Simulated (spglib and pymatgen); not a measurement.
Space group P4/mbm (No. 127); a = 7.0976 Å, b = 7.0976 Å, c = 4.1602 Å, α = 90.00°, β = 90.00°, γ = 90.00°

```csv
atom,site,symmetry,x,y,z
Er,4h,m.2m,0.1781,0.3219,0.5000
Mg,2a,4/m..,0.0000,0.0000,0.0000
Si,4g,m.2m,0.3817,0.1183,0.0000
```

Q: Compute the powder pattern for Co Kα radiation (λ = 1.79026 Å).

A: Simulated powder pattern, Co Kα, λ = 1.79026 Å (kinematic, ideal powder, no thermal factors, no anomalous dispersion; the 30 strongest lines at most, above 1 %, up to 2θ = 90°):

```tsv
2θ (°)	d (Å)	I/Imax (%)	hkl
20.55	5.019	9.3	(110)
24.85	4.160	36	(001)
29.22	3.549	25	(200)
32.46	3.203	4.2	(111)
32.76	3.174	47	(210)
38.72	2.700	45	(201)
41.55	2.524	100	(211)
41.80	2.509	7.7	(220)
47.01	2.244	18	(310)
49.24	2.149	4.3	(221)
50.98	2.080	16	(002)
53.89	1.975	5.5	(311)
54.09	1.969	3.1	(320)
55.53	1.922	1.4	(112)
59.84	1.795	7.5	(202)
61.93	1.740	17	(212)
62.66	1.721	18	(410)
64.70	1.673	9.4	(330)
67.97	1.601	3.8	(222)
68.49	1.591	26	(411)
70.44	1.552	16	(331)
71.85	1.526	10	(312)
77.52	1.430	2.3	(322)
80.41	1.387	1.7	(003)
84.90	1.326	17	(412)
85.39	1.320	5.4	(511)
85.56	1.318	1.8	(520)
86.73	1.304	9.0	(332)
87.74	1.292	4.9	(203)
89.56	1.271	13	(213)
```

Coordinates from mp-1206813 of the Materials Project (computed, not measured). (spglib and pymatgen; tolerance 0.01 Å.)
